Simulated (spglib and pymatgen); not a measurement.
**KMnF$_{3}$: a form to analyse**

```
CELL_PARAMETERS angstrom
     -2.94640     4.16019     2.96504
      2.94640    -4.16019     2.96504
      2.94640     4.16019    -2.96504
ATOMIC_POSITIONS crystal
  K  0.74686 0.99686 0.75000
  K  0.25314 0.00314 0.25000
  Mn 0.00000 0.50000 0.50000
  Mn 0.50000 0.50000 0.00000
  F  0.79819 0.54819 0.25000
  F  0.20181 0.45181 0.75000
  F  0.27504 0.00000 0.77504
  F  0.72496 0.00000 0.22496
  F  0.72496 0.50000 0.72496
  F  0.27504 0.50000 0.27504
```

Question: Compute the reciprocal basis b1, b2, b3 (a_i·b_j = 2π δ_ij).

Answer: rows in 1/Å:
```
0.0000  0.7552  1.0595
1.0662  0.0000  1.0595
1.0662  0.7552  0.0000
```

Zone volume 1.706 Å⁻³.

Question: How many irreducible k-points remain of a Γ-centred 11×11×11 mesh, with time reversal?

Answer: 216 of 1331.

Coordinates from mp-1205353 of the Materials Project (computed, not measured). By spglib and pymatgen, symprec 0.01 Å.
